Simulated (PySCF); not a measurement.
Gas-phase reaction: 2 SnH₂F₂ + F₂ ⇌ 2 SnHF₃ + H₂

Energies from PySCF, thermal terms from the rigid-rotor harmonic-oscillator model, ideal gas at 1 bar. † marks an energy on the PBE0/def2-TZVP geometry and frequencies; other levels use their own. All species are closed-shell singlets. Sn: scalar-relativistic def2 core potential, no spin-orbit coupling. SnH₂F₂, SnHF₃: computed as isolated molecules; such fragments, hydroxides, amides, oligomers or adducts are transient or little studied in the gas.

```
level               ΔH°(298 K), kJ
------------------  --------------
PBE0/def2-QZVP†               -607
PBE0/def2-TZVP                -599
r2SCAN/def2-TZVP†                ?
LDA/def2-TZVP†                -587
ωB97M-V/def2-TZVP†               ?
```

Question: Complete the blanks.

Answer: 
- r2SCAN/def2-TZVP†, ΔH°(298 K), kJ: -615
- ωB97M-V/def2-TZVP†, ΔH°(298 K), kJ: -609
